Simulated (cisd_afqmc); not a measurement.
Input (AFQMC/CISD/cc-pVDZ; cisd_afqmc is a phaseless AFQMC code with CISD trial states that reads the integrals written by the unnamed code):

Input for the unnamed code:
```python
import cisd_afqmc

open("ham.yaml", "w").write("""\
crystal:
  periodic: [false, false, false]
  atoms:
    - {symbol: B, position_ang: [-0.00000000, -0.00000000, -0.81583074]}
    - {symbol: N, position_ang: [0.00000000, 0.00000000, 0.38359459]}
    - {symbol: H, position_ang: [0.00000000, 0.00000000, 1.39399155]}
basis:
  gaussian:
    orbitals: cc-pVDZ
total_charge: 1
magnetization: {spin_polarized: false}
correlation: {method: ccsd, electrons: outside_noble_gas, hamiltonian_folder: ham}
""")
rep = cisd_afqmc.dft("ham.yaml")
e_ccsd = rep["correlation"]["coupled_cluster"]["energy"]["hartree"]
out = cisd_afqmc.run("ham", e_ccsd, trial="CISD", walkers=200, populations=8, threads=8, dt=0.005, steps=40, early=24, settle=10, least=32,
    cut=5e-5, rank_cut=2e-4, target=0.0004, seconds=1500, seed=1, memory=17280, gpu=False)
```

Output:

```
orbitals 31, occupied [4], factors 154 of 313, rank of the doubles 64 of 108
E(HF) = -79.224588
E(CCSD) on the cut factors = -79.459525, shift to the whole factors -0.000012
Energy of the trial state on the determinant = -79.459524
  tau behind 7.2 of longer steps, mean of the populations' last blocks
   2.0  -79.46962
   4.0  -79.47039
   6.0  -79.47012
   8.0  -79.46951
  10.0  -79.47057
  12.0  -79.47145
blocks 500 (1 outliers left out), error by blocks joined: 1: 0.00024, 2: 0.00028, 4: 0.00032, 8: 0.00035, 16: 0.00033
E(AFQMC/CISD) = -79.47019 +/- 0.00035
```

A triplet may lie lower; no result for it is given here.
